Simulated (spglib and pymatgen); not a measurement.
Simulated powder pattern, Fe Kα, λ = 1.93735 Å (kinematic, ideal powder, no thermal factors, no anomalous dispersion; the 14 strongest lines at most, above 1 %, up to 2θ = 90°):

| 2θ (°) | I/Imax (%) |
|---|---|
| 28.87 | 100 |
| 37.60 | 3.0 |
| 38.48 | 38 |
| 43.95 | 16 |
| 48.81 | 8.8 |
| 59.81 | 14 |
| 62.59 | 5.2 |
| 63.80 | 21 |
| 69.60 | 6.9 |
| 71.60 | 10 |
| 73.40 | 7.9 |
| 82.45 | 8.3 |
| 88.51 | 4.0 |
| 89.59 | 8.9 |

Question: Pick the candidate that matches the pattern.
A. Li4MoO5, I4 (No. 79), a = b = 6.4581 Å, c = 4.1996 Å, α = β = γ = 90.00°
B. Ba2ZrO4, I4/mmm (No. 139), a = b = 4.2035 Å, c = 13.5566 Å, α = β = γ = 90.00°
C. Zr(MoO4)2, P-3m1 (No. 164), a = b = 5.8798 Å, c = 6.0120 Å, α = β = 90.00°, γ = 120.00°
D. Zr3N2O3, Cm (No. 8), a = 10.6045 Å, b = 4.0528 Å, c = 10.6602 Å, α = γ = 90.00°, β = 90.39°

Answer: C, Zr(MoO4)2, P-3m1 (No. 164), a = b = 5.8798 Å, c = 6.0120 Å, α = β = 90.00°, γ = 120.00°

Other candidates: Ba2ZrO4, DFT-relaxed, Materials Project mp-8335; Zr3N2O3, DFT-relaxed, Materials Project mp-1101160; Li4MoO5, DFT-relaxed, Materials Project mp-675020.

Coordinates from mp-510456 of the Materials Project (computed, not measured). By spglib and pymatgen, symprec 0.01 Å.
